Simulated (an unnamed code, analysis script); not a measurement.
# MnPd: exchange couplings from spin spirals, by hand

Spin spirals of MnPd were computed at several wavevectors. Derive the leading couplings by hand from a few of them, and predict one that is withheld.

Calculated with the unnamed code; PBEsol, PAW set soft_1.

**Measured values to reproduce.**

“Crystal and magnetic structure of antiferromagnetic Mn2PtPd” (2020, arxiv:2003.11569) quotes from earlier work for MnPd, L1_0 (CuAu-I type) (bulk crystal): ordering temperature (Neel temperature) 780 K [literature value quoted for comparison; sample details not given].

## Step 1: The starting structure

Symmetry: P4/mmm, No. 123, tetragonal system. The conventional cell has a = 2.877 Å, b = 2.877 Å, c = 3.585 Å, α = 90.00°, β = 90.00°, γ = 90.00°. Mn has 8 Pd at 2.71 Å and 4 Mn at 2.88 Å nearest. Nearest to Pd lie 8 Mn at 2.71 Å and 4 Pd at 2.88 Å. Farther neighbours are not listed.

## Step 2: One of the runs

Input file input.yaml:

```yaml
crystal:
  lattice:
    - [2.877, 0.0, 0.0]
    - [0.0, 2.877, 0.0]
    - [0.0, 0.0, 3.585]
  atoms:
    - { symbol: Mn, position: [0.0, 0.0, 0.0], spin: 3.87, spin_axis: [1.0, 0.0, 0.0] }
    - { symbol: Pd, position: [0.5, 0.5, 0.5] }
kpoints:
  mp_grid: { grid: [12, 12, 12] }
hamiltonian:
  xc: pbesol
  pseudopotentials: { kind: paw, paw: { folder: soft_1 }, xc_functional: pbe }
scf:
  occupations: { method: fermi_dirac, width: 0.05 }
  max_iter: 120
  convergence: { dr2_threshold: 1.0e-08 }
  lower_state_search: "off"
basis:
  ecutwfc: 420.0
magnetization:
  noncollinear: true
  spin_spiral: { q: [0.5, 0.5, 0.0] }
checkpoint:
  read: start
```

Launch:

```bash
$ dft run input.yaml --threads 1 --pin off --max-ram 2048MiB --backend cpu --events-out ev --progress --plain --runs-dir out
```

Numbers of over 12 decimals in the logs are rounded to 6 here.

Output:

```text
Warning: checkpoint.read: spin treatment differs: saved collinear, current noncollinear; the saved charge density seeds this run and the saved magnetisation is carried along the axis that this deck's starting moments share; the saved density holds an absolute magnetisation of 4.4e0 μB; saved orbitals and DFT+U occupations are not carried; the saved PAW projector densities are carried along that axis
[...]
E_nonlocal   = 832.548672
  E_hartree    = 1544.673583
  E_xc         = -244.994351
  E_vxc        = -312.455764  (∫ρ·V_xc dr)
  E_paw        = -5042.740092  (= ΣΔE_a)
  E_vpaw       = -774.304765  (= ΣTr[D̂ρ^β])
  E_aug_tail   = 0.000316  (compensation charges beyond the density's cutoff)
  E_ewald      = -4627.888324
  E_core_change = 0.472176  (= ΣΔE_core)
  E_smearing   = -0.002471  (= −TS)
  E_closure    = 0.000000  (closes the sum)
  Σ components = -10775.853227   (vs F -10775.853227, Δ=0.00e0)
[key lines of the parts left out:]
SCF converged after 10 iterations
Magnetization: |M| = 3.3652 μB,  M = (+3.3652, +0.0000, +0.0000) μB
Free energy (F): -10775.853227 eV
Fermi energy:    17.576822 eV
```

It took 1.9 min on 1 thread of Arm Neoverse V2, shared host; peak memory 0.84 GiB.

## Step 3: The energies

All runs are this input with another q; energies count from q = 0, for the one Mn atom of the cell, with the moments at 90° to the axis. The moment in the atom's sphere stays within 3 % of 3.88 μB.

| q (reciprocal lattice) | E(q) − E(0) (meV) |
| --- | --- |
| (0, 0.167, 0) | ? |
| (0, 0.333, 0) | -95.42 |
| (0, 0.5, 0) | -126.59 |
| (0.167, 0.5, 0) | -148.18 |
| (0.333, 0.5, 0) | -222.32 |
| (0.5, 0.5, 0) | -280.21 |
| (0.333, 0.333, 0) | -186.37 |
| (0.167, 0.167, 0) | -60.61 |
| (0, 0, 0.333) | 9.74 |
| (0, 0, 0.5) | 17.84 |

Wanted: the energy at q = (0, 0.167, 0).

## Step 4: The model

With E = −Σ J_ij e_i·e_j over ordered pairs of unit vectors, a spiral of cone angle θ has e_i·e_j = cos²θ + sin²θ cos(2π q·n) for atoms a lattice vector n apart. So E(q) − E(0) = sin²θ Σ_shells J_s c_s(q), with c_s(q) = Σ_n [1 − cos(2π q·n)] over the vectors of shell s; here sin²θ = 1.

The nearest 3 shells of Mn: 4 atoms at 2.88 Å, 2 atoms at 3.58 Å and 4 atoms at 4.07 Å.

| q | c_1 | c_2 | c_3 |
| --- | --- | --- | --- |
| (0, 0.167, 0) | 1 | 0 | 2 |
| (0, 0.333, 0) | 3 | 0 | 6 |
| (0, 0.5, 0) | 4 | 0 | 8 |
| (0.167, 0.5, 0) | 5 | 0 | 6 |
| (0.333, 0.5, 0) | 7 | 0 | 2 |
| (0.5, 0.5, 0) | 8 | 0 | 0 |
| (0.333, 0.333, 0) | 6 | 0 | 3 |
| (0.167, 0.167, 0) | 2 | 0 | 3 |
| (0, 0, 0.333) | 0 | 3 | 0 |
| (0, 0, 0.5) | 0 | 4 | 0 |

## Step 5: Solving for the couplings

3 wavevectors fix 3 couplings:

- 8 J_1 + 0 J_2 + 0 J_3 = -280.21 meV, at q = (0.5, 0.5, 0)
- 2 J_1 + 0 J_2 + 3 J_3 = -60.61 meV, at q = (0.167, 0.167, 0)
- 0 J_1 + 3 J_2 + 0 J_3 = 9.74 meV, at q = (0, 0, 0.333)

The solution is J_1 = -35.0 meV, J_2 = 3.25 meV and J_3 = 3.15 meV. The other points test it:

| q | from the model (meV) | computed (meV) |
| --- | --- | --- |
| (0, 0.333, 0) | -86.19 | -95.42 |
| (0, 0.5, 0) | -114.92 | -126.59 |
| (0.167, 0.5, 0) | -156.25 | -148.18 |
| (0.333, 0.5, 0) | -238.89 | -222.32 |
| (0.333, 0.333, 0) | -200.71 | -186.37 |
| (0, 0, 0.5) | 12.99 | 17.84 |

At the withheld point, 1 × (-35.0) + 0 × (3.25) + 2 × (3.15) = -28.7 meV.

## Step 6: An ordering temperature

In mean field, classical unit spins order at k_BT = (2/3) J(q*), where J(q) = J(0) − Σ J_s c_s(q) and q* makes it largest. Here J(0) = 4 × (-35.0) + 2 × (3.25) + 4 × (3.15) = -121 meV. On a grid of twelfths the sum Σ J_s c_s is lowest, -280 meV, at q* = (0.5, 0.5, 0) (or a point equivalent to it), so J(q*) = 159.2 meV. T = 2 × 159.2 / (3 × 0.08617) = 1232 K.

## Step 7: Outcome

| Quantity | Value |
| --- | --- |
| predicted at the withheld point | -28.7 meV |
| computed there | -29.1 meV |
| J_1 | -35.0 meV |
| J_2 | 3.25 meV |
| J_3 | 3.15 meV |
| mean-field temperature by hand | 1232 K |

In words: The model predicts -28.7 meV at the withheld point, and the run gave -29.1 meV, a miss of 0.13 % of the energy range. The points that fix the couplings were chosen among well-conditioned sets, weighing the miss at the visible test points against simple coefficients; there 3 shells miss by up to 17 meV, 5.6 % of the range. A least-squares fit of 3 shells to the points with a result, r.m.s. miss 6.9 meV, gives J_1 = -33.4, J_2 = 4.02 and J_3 = 1.80 meV and 1152 K. Mean field leaves out fluctuations and runs high. No spin–orbit coupling is included. Energies are free energies at a smearing of 0.05 eV, and with partly filled levels differences shift, at times strongly, as the smearing goes to zero. In doubt: the program's search for lower states was switched off, so a lower magnetic state than those reached may exist.

Computed beside measured:

| quantity | measured | mean field, by hand |
| --- | --- | --- |
| ordering temperature (K) | 780 | 1232 (+57.9 %) |

Measured values from arxiv:2003.11569 (2020).

Verdict: The ordering temperature is off by +57.9 %: a clear miss. Mean-field temperatures run high for given couplings and spin length. No cell relaxation is part of this session.

[Logs and program files are shortened in this print: banners, set-up blocks, solver, clock and traceback lines can be left out without a mark of their own.]

[Logs are printed without paths, hosts, clocks, repeated set-up lines and the standing remarks that a program may print on its own settings, such as how far it seeks lower states.]

[Hosts, paths, dates, database ids (printed as entryN), source tags and the programs' standing remarks are cut or masked in the printed files.]
